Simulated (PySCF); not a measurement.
Gas-phase reaction: 2 SnH2Cl2 + O → SnCl4 + 2 H2 + SnO

Computed with PySCF and rigid-rotor harmonic-oscillator thermochemistry at 1 bar. † marks an energy on the PBE0/def2-TZVP geometry and frequencies. MP2 and CCSD(T) freeze the core. Open shells (unrestricted): O (multiplicity 3, electronic degeneracy 9); the rest are closed-shell singlets. Spin-orbit splitting is ignored; it lowers the true energy and changes the entropy of O. B3LYP is the form with VWN-RPA correlation. Sn: scalar-relativistic def2 core potential, no spin-orbit coupling. SnH2Cl2: computed as isolated molecules; such fragments, hydroxides, amides, oligomers or adducts are transient or little studied in the gas. MP2 isn't extrapolated to the basis-set limit; its ΔH°(298 K) is -352.7 kJ in def2-SVP and -413.5 kJ in def2-TZVPP. CCSD(T) isn't extrapolated to the basis-set limit; its ΔH°(298 K) is -296.5 kJ in def2-SVP and -334.6 kJ in def2-TZVPP. The harmonic model lacks anharmonicity and excited electronic states, which grow with temperature; levels with a mode under 35 cm⁻¹ are left out. Soft modes under 120 cm⁻¹ make the harmonic entropy rough for SnH2Cl2, SnCl4. Warning, large T1 diagnostic: SnO (CCSD(T)/def2-SVP†, CCSD(T)/def2-TZVPP†).

ΔH° and ΔS° at 298 K: B3LYP/def2-TZVP† -355 kJ, 70 J/K; CCSD(T)/def2-SVP† -296 kJ, 70 J/K; CCSD(T)/def2-TZVPP† -335 kJ, 70 J/K; MP2/def2-TZVPP† -414 kJ, 70 J/K.

### Question
With the heat capacities included, give log10 K (1 bar) at 800, 1000, 1400, 1800, 2500 K from B3LYP/def2-TZVP†, CCSD(T)/def2-SVP†, CCSD(T)/def2-TZVPP†, MP2/def2-TZVPP†.

### Answer
```json
[
 {"T (K)": "800", "B3LYP/def2-TZVP†": "27.0", "CCSD(T)/def2-SVP†": "23.2", "CCSD(T)/def2-TZVPP†": "25.7", "MP2/def2-TZVPP†": "30.8"},
 {"T (K)": "1000", "B3LYP/def2-TZVP†": "22.4", "CCSD(T)/def2-SVP†": "19.3", "CCSD(T)/def2-TZVPP†": "21.3", "MP2/def2-TZVPP†": "25.4"},
 {"T (K)": "1400", "B3LYP/def2-TZVP†": "17.0", "CCSD(T)/def2-SVP†": "14.9", "CCSD(T)/def2-TZVPP†": "16.3", "MP2/def2-TZVPP†": "19.2"},
 {"T (K)": "1800", "B3LYP/def2-TZVP†": "14.0", "CCSD(T)/def2-SVP†": "12.3", "CCSD(T)/def2-TZVPP†": "13.4", "MP2/def2-TZVPP†": "15.7"},
 {"T (K)": "2500", "B3LYP/def2-TZVP†": "11.0", "CCSD(T)/def2-SVP†": "9.7", "CCSD(T)/def2-TZVPP†": "10.5", "MP2/def2-TZVPP†": "12.2"}
]
```
